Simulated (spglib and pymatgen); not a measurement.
The cell below is in an arbitrary setting: basis, origin, orientation and order of atoms are not standard.

```yaml
crystal:
  lattice:
    - [9.15664, 3.64019, 7.44979]
    - [-2.49639, -5.66590, 0.63426]
    - [5.58838, -2.52362, -0.54834]
  atoms:
    - { symbol: Ba, position: [0.71228, 0.23957, 0.59360] }
    - { symbol: Ba, position: [0.20668, 0.72157, 0.09920] }
    - { symbol: Ba, position: [0.20698, 0.23287, 0.59890] }
    - { symbol: Ba, position: [0.71198, 0.72827, 0.09390] }
    - { symbol: Bi, position: [0.45948, 0.48057, 0.84640] }
    - { symbol: O, position: [0.70848, 0.79507, 0.59740] }
    - { symbol: O, position: [0.42418, 0.69287, 0.63310] }
    - { symbol: O, position: [0.99728, 0.26777, 0.05920] }
    - { symbol: O, position: [0.99728, 0.26777, 0.55800] }
    - { symbol: O, position: [0.21048, 0.16607, 0.09540] }
    - { symbol: O, position: [0.92168, 0.69337, 0.63360] }
    - { symbol: O, position: [0.49478, 0.26827, 0.56250] }
    - { symbol: O, position: [0.42418, 0.69287, 0.13030] }
    - { symbol: O, position: [0.92168, 0.69337, 0.13480] }
    - { symbol: O, position: [0.49478, 0.26827, 0.05970] }
    - { symbol: O, position: [0.20788, 0.79437, 0.59800] }
    - { symbol: O, position: [0.71108, 0.16677, 0.09480] }
    - { symbol: Pb, position: [0.95948, 0.98057, 0.34640] }
    - { symbol: Pb, position: [0.45948, 0.98057, 0.34640] }
    - { symbol: Pb, position: [0.95948, 0.48057, 0.84640] }
```

Problem. Reduce this cell to its standard setting and name the space group.

Solution. Monoclinic, point group 2/m, Pearson symbol mP20; the primitive cell holds 20 atoms. Sites, in one of the equivalent choices of origin:

Space group P2/m (No. 10); a = 6.224 Å, b = 6.156 Å, c = 8.713 Å, α = 90.00°, β = 90.02°, γ = 90.00°

| atom | site | symmetry | x | y | z |
|---|---|---|---|---|---|
| Ba | 2m | m | 0.5048 | 0.0000 | 0.2475 |
| Ba | 2n | m | 0.0062 | 0.5000 | 0.7528 |
| Bi | 1h | 2/m | 0.5000 | 0.5000 | 0.5000 |
| Pb | 1c | 2/m | 0.0000 | 0.0000 | 0.5000 |
| Pb | 1e | 2/m | 0.5000 | 0.5000 | 0.0000 |
| Pb | 1a | 2/m | 0.0000 | 0.0000 | 0.0000 |
| O | 2m | m | 0.0654 | 0.0000 | 0.2484 |
| O | 2n | m | 0.4345 | 0.5000 | 0.2510 |
| O | 4o | 1 | 0.2524 | 0.2514 | 0.5353 |
| O | 4o | 1 | 0.2506 | 0.2506 | 0.9622 |

Coordinates from mp-1228450 of the Materials Project (computed, not measured). Worked out with spglib and pymatgen to 0.01 Å.
